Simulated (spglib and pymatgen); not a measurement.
## Sr₂Pb₃ in P4/mbm

Space group P4/mbm (No. 127); a = 8.3495 Å, b = 8.3495 Å, c = 5.0014 Å, α = 90.00°, β = 90.00°, γ = 90.00°

```json
[
 {"atom": "Sr", "site": "4g", "symmetry": "m.2m", "x": "0.1729", "y": "0.3271", "z": "0.0000"},
 {"atom": "Pb", "site": "4h", "symmetry": "m.2m", "x": "0.3713", "y": "0.1287", "z": "0.5000"},
 {"atom": "Pb", "site": "2b", "symmetry": "4/m..", "x": "0.5000", "y": "0.5000", "z": "0.5000"}
]
```

List all atoms of the conventional cell.

10 atoms, in fractional coordinates:

```csv
atom,x,y,z
Sr,0.1729,0.3271,0.0000
Sr,0.3271,0.8271,0.0000
Sr,0.6729,0.1729,0.0000
Sr,0.8271,0.6729,0.0000
Pb,0.1287,0.6287,0.5000
Pb,0.3713,0.1287,0.5000
Pb,0.6287,0.8713,0.5000
Pb,0.8713,0.3713,0.5000
Pb,0.0000,0.0000,0.5000
Pb,0.5000,0.5000,0.5000
```

Structure: Materials Project mp-669913, relaxed with DFT. By spglib and pymatgen, symprec 0.01 Å.
